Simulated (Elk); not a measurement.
**GdB with and without a Hubbard term**

One order of GdB is run under several DFT+U schemes. What changes?

Main program and level: Elk 11.2.3 (patched build); PBEsol; all-electron APW+lo, Dirac cores, scalar-relativistic bands with second-variational spin-orbit coupling.

Report form: the programs' logs are mostly left out.

## (1) Starting point

The structure is cubic, space group Fm-3m (No. 225). Conventional cell: a = 5.014 Å, b = 5.014 Å, c = 5.014 Å, α = 90.00°, β = 90.00°, γ = 90.00°. Nearest to Gd lie 6 B at 2.51 Å. Nearest to B lie 6 Gd at 2.51 Å. invented: EuN (Fm-3m) with B for N, Gd for Eu. Farther neighbours are not listed.

The cell is a made-up one and need not be a known phase.

## (2) No U

The run without a Hubbard term is the reference.

Moments are seeded by fields in the spheres (the last three columns under atoms), set against the wanted direction and reduced each loop.

File elk.in:

```
tasks
  0
  15

xctype
  22

rgkmax
  7.0

nempty
  12

swidth
  0.005

reducebf
  0.6

epsengy
  1e-05

maxscl
  100

lmaxi
  3

spinorb
  .true.

cmagz
  .true.

spinpol
  .true.

sppath
  './'

avec
  0.00000000000 4.73780795609 4.73780795609
  4.73780795609 0.00000000000 4.73780795609
  4.73780795609 4.73780795609 0.00000000000

atoms
  2
  'Gd.in'
  1
  0.0000000000 0.0000000000 0.0000000000   0.000000 0.000000 -0.500000
  'B.in'
  1
  0.5000000000 0.5000000000 0.5000000000   0.000000 0.000000 0.000000

ngridk
  8 8 8
```

Started as:

```
$ OMP_NUM_THREADS=4 elk
```

Wall time 2.2 min (4 threads of Arm Neoverse V1, shared host); peak memory 0.34 GiB; 7.9 min of CPU time.

Numbers from this step:

```yaml
density_of_states_at_the_fermi_level: 2.389 states/eV/cell
moment_between_the_spheres: 0.4469 μB
magnetization: 7.882 μB
final_state: ferromagnetic
largest_moment: 7.234 μB
```

After 26 cycles the largest moment stands at 7.23 μB.

Orbital moment <L> in the sphere by atom:

```csv
atom,x (μB),y (μB),z (μB),size
Gd1,0.0000,0.0000,0.0276,0.0276
B2,0.0000,0.0000,-0.0125,0.0125
```

## (3) U = 6.00 eV, J = 0.70 eV on Gd f (fully localised)

Fully localised double counting pushes orbitals towards full or empty, which suits localised shells.

Edit elk.in of step 2 so:

```diff
@@ -37,2 +37,5 @@
 
+tmwrite
+  .true.
+
 sppath
@@ -56 +59,5 @@
   8 8 8
+
+dft+u
+  1 1
+  1 3 0.220496 0.025725
```

Started as:

```
$ OMP_NUM_THREADS=4 elk
```

Wall time 2.4 min (4 threads); peak memory 0.28 GiB; 9.1 min of CPU time.

Numbers from this step:

```
density of states at the Fermi level : 2.030 states/eV/cell
moment between the spheres           : 0.5054 μB
magnetization                        : 8.103 μB
final state                          : ferromagnetic
largest moment                       : 7.323 μB
```

The largest spin moment is +0.09 μB from that of the first run.

Orbital moment <L> in the sphere by atom:

```csv
atom,x (μB),y (μB),z (μB),size
Gd1,0.0000,0.0000,0.0419,0.0419
B2,0.0000,0.0000,-0.0117,0.0117
```

FDU.OUT:

```text

   1   3 : species, l
  0.2204960000     : F^(0)
  0.3066305592     : F^(2)
  0.2048746403     : F^(4)
  0.1515739209     : F^(6)
  0.2204960000     : U
  0.2572500000E-01 : J
```

In eV, for the first corrected species: U = 6.00, J = 0.70.

Tensor moments of the density matrix of the first corrected atom (TENSMOM.OUT, the program's normalisation), largest first:

```csv
k,p,r,magnitude,energy (Ha)
0,0,0,7.012,-5.8e-4
0,1,1,6.829,-0.324
1,1,0,0.9988,-0.00932
1,1,2,0.6865,-0.00440
2,1,3,0.09508,-7.8e-5
2,1,1,0.04517,-1.8e-5
4,0,4,0.02764,-3.9e-6
1,0,1,0.02467,-5.7e-6
6,0,6,0.01216,-1.2e-6
3,1,4,0.01137,-9.0e-7
```

Here k is the rank of the orbital part, p = 1 marks spin, 000 is the shell's charge, 011 its spin, 101 its orbital moment and 110 the spin–orbit term.

## (4) U = 9.00 eV, J = 0.70 eV on Gd f (fully localised)

The same form with other values shows how far the result hangs on them.

Edit elk.in of step 3 so:

```diff
@@ -62,2 +62,2 @@
   1 1
-  1 3 0.220496 0.025725
+  1 3 0.330744 0.025725
```

Started as:

```
$ OMP_NUM_THREADS=4 elk
```

Wall time 2.4 min (4 threads); peak memory 0.28 GiB.

Numbers from this step:

```yaml
density_of_states_at_the_fermi_level: 1.932 states/eV/cell
moment_between_the_spheres: 0.5302 μB
magnetization: 8.190 μB
final_state: ferromagnetic
largest_moment: 7.357 μB
```

The largest spin moment is +0.12 μB from that of the first run.

## (5) U = 3.00 eV, J = 0.70 eV on Gd f (fully localised)

Edit elk.in of step 4 so:

```diff
@@ -62,2 +62,2 @@
   1 1
-  1 3 0.330744 0.025725
+  1 3 0.110248 0.025725
```

Started as:

```
$ OMP_NUM_THREADS=4 elk
```

Elapsed: 2.8 min, on 4 threads; peak memory 0.34 GiB.

Numbers from this step:

| Property | Result |
| --- | --- |
| density of states at the Fermi level | 2.167 states/eV/cell |
| moment between the spheres | 0.4753 μB |
| magnetization | 7.979 μB |
| final state | ferromagnetic |
| largest moment | 7.265 μB |

The largest spin moment is +0.03 μB from that of the first run.

## (6) U = 3.00 eV, J = 0.70 eV on Gd f (around mean field)

Around-mean-field double counting counts from equal filling of a spin's orbitals, which suits more itinerant shells.

Edit elk.in of step 5 so:

```diff
@@ -61,3 +61,3 @@
 dft+u
-  1 1
+  2 1
   1 3 0.110248 0.025725
```

Started as:

```
$ OMP_NUM_THREADS=4 elk
```

Elapsed: 11 min, on 4 threads; peak memory 0.34 GiB; 41 min of CPU time.

Read from the output:

```
density of states at the Fermi level : 2.479 states/eV/cell
moment between the spheres           : -0.4208 μB
magnetization                        : -6.807 μB
final state                          : ferromagnetic
largest moment                       : 6.189 μB
```

The seeded moments ended reversed as a whole, which leaves the pattern as it was.

The largest spin moment is -1.04 μB from that of the first run.

## (7) A Yukawa screening of 3 1/bohr on Gd f (fully localised)

Only the screening constant of the Yukawa potential is typed; U and J both come out of the radial functions.

Edit elk.in of step 6 so:

```diff
@@ -61,3 +61,3 @@
 dft+u
-  2 1
-  1 3 0.110248 0.025725
+  1 4
+  1 3 3.000000
```

Started as:

```
$ OMP_NUM_THREADS=4 elk
```

Elapsed: 2.5 min, on 4 threads; peak memory 0.28 GiB.

This step gave:

```yaml
density_of_states_at_the_fermi_level: 2.102 states/eV/cell
moment_between_the_spheres: 0.4883 μB
magnetization: 8.038 μB
final_state: ferromagnetic
largest_moment: 7.295 μB
```

The largest spin moment is +0.06 μB from that of the first run.

FDU.OUT:

```text

   1   3 : species, l
  0.1591370116     : F^(0)
  0.3169538532     : F^(2)
  0.2600606455     : F^(4)
  0.2049407733     : F^(6)
  0.1591370116     : U
  0.2992942055E-01 : J
   3.000000000     : screening length λ
```

In eV, for the first corrected species: U = 4.33, J = 0.81.

## (8) A faulty input

A slip in the input shows what the program catches and what it lets pass.

Edit elk.in of step 2 so:

```diff
@@ -2,3 +2,2 @@
   0
-  15
 
@@ -23,3 +22,3 @@
 maxscl
-  100
+  60
 
@@ -36,2 +35,8 @@
   .true.
+
+fsmtype
+  1
+
+momfix
+  0.000000 0.000000 30.000000
 
@@ -56 +61,5 @@
   8 8 8
+
+dft+u
+  1 4
+  1 3 3.000000
```

Started as:

```
$ OMP_NUM_THREADS=4 elk
```

Elapsed: 5 min, on 4 threads; peak memory 0.26 GiB.

The run was cut off at its time limit.

The fault put into the input: a fixed moment that the cell can't hold.

After 54 loops the RMS change of the potential stands at 1e+00 Ha, and it does not fall steadily.

The target lies far over the moment that the cell wants, so the holding field must grow very large, and the run may not settle; it can even exceed the unpaired electrons that the cell can have.

## (9) The forms together

```csv
Hubbard term,state,largest spin moment (μB),its orbital moment (μB),CPU time
none,ferromagnetic,7.234,0.028,7.9 min
"U = 6.00 eV, J = 0.70 eV on Gd f (fully localised)",ferromagnetic,7.323,0.042,9.1 min
"U = 9.00 eV, J = 0.70 eV on Gd f (fully localised)",ferromagnetic,7.357,0.042,9.2 min
"U = 3.00 eV, J = 0.70 eV on Gd f (fully localised)",ferromagnetic,7.265,0.045,10 min
"U = 3.00 eV, J = 0.70 eV on Gd f (around mean field)",ferromagnetic,6.189,0.523,41 min
a Yukawa screening of 3 1/bohr on Gd f (fully localised),ferromagnetic,7.295,0.042,9.5 min
```

## (10) What came out

- range of the spin moment: 6.19 to 7.36 μB
- range of the orbital moment: 0.028 to 0.52 μB

**Reading.** Over the forms that converged the largest spin moment runs from 6.19 to 7.36 μB. At U = 3.00 eV, J = 0.70 eV on Gd f, around-mean-field double counting gives a moment 1.1 μB smaller, since it penalises spin polarisation. Against no U, U = 6.00 eV, J = 0.70 eV on Gd f in the fully localised form raises the moment by 0.089 μB. It enlarges the orbital moment by a factor of 1.5. Total energies under different Hubbard terms can't be compared. The f shell is half filled, so the spin-only picture is fair.

[Logs and program files are shortened in this print: banners, set-up blocks, solver, clock and traceback lines can be left out without a mark of their own.]

[Logs are printed without paths, hosts, clocks, repeated set-up lines and the standing remarks that a program may print on its own settings, such as how far it seeks lower states.]

[Hosts, paths, dates, database ids (printed as entryN), source tags and the programs' standing remarks are cut or masked in the printed files.]

[Where a cell is said to come from a database of computed structures, the database is the Materials Project.]
